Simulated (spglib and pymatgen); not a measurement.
Space group Pccn (No. 56); a = 5.7351 Å, b = 5.8030 Å, c = 12.5527 Å, α = β = γ = 90.00°

```csv
atom,site,symmetry,x,y,z
Sr,8e,1,0.0066,0.0125,0.3532
Sn,4a,-1,0.0000,0.0000,0.0000
O,8e,1,0.0176,0.4563,0.3371
O,4c,..2,0.2500,0.2500,0.0210
O,4d,..2,0.7500,0.2500,0.0097
```

### Question
Generate every atomic position in the conventional cell.

### Answer
28 atoms, in fractional coordinates:

| atom | x | y | z |
|---|---|---|---|
| Sr | 0.0066 | 0.0125 | 0.3532 |
| Sr | 0.0066 | 0.4875 | 0.8532 |
| Sr | 0.4934 | 0.0125 | 0.8532 |
| Sr | 0.4934 | 0.4875 | 0.3532 |
| Sr | 0.5066 | 0.5125 | 0.6468 |
| Sr | 0.5066 | 0.9875 | 0.1468 |
| Sr | 0.9934 | 0.5125 | 0.1468 |
| Sr | 0.9934 | 0.9875 | 0.6468 |
| Sn | 0.0000 | 0.0000 | 0.0000 |
| Sn | 0.0000 | 0.5000 | 0.5000 |
| Sn | 0.5000 | 0.0000 | 0.5000 |
| Sn | 0.5000 | 0.5000 | 0.0000 |
| O | 0.0176 | 0.0437 | 0.8371 |
| O | 0.0176 | 0.4563 | 0.3371 |
| O | 0.4824 | 0.0437 | 0.3371 |
| O | 0.4824 | 0.4563 | 0.8371 |
| O | 0.5176 | 0.5437 | 0.1629 |
| O | 0.5176 | 0.9563 | 0.6629 |
| O | 0.9824 | 0.5437 | 0.6629 |
| O | 0.9824 | 0.9563 | 0.1629 |
| O | 0.2500 | 0.2500 | 0.0210 |
| O | 0.2500 | 0.2500 | 0.5210 |
| O | 0.7500 | 0.7500 | 0.4790 |
| O | 0.7500 | 0.7500 | 0.9790 |
| O | 0.2500 | 0.7500 | 0.4903 |
| O | 0.2500 | 0.7500 | 0.9903 |
| O | 0.7500 | 0.2500 | 0.0097 |
| O | 0.7500 | 0.2500 | 0.5097 |

Coordinates from mp-1194203 of the Materials Project (computed, not measured). Worked out with spglib and pymatgen to 0.01 Å.
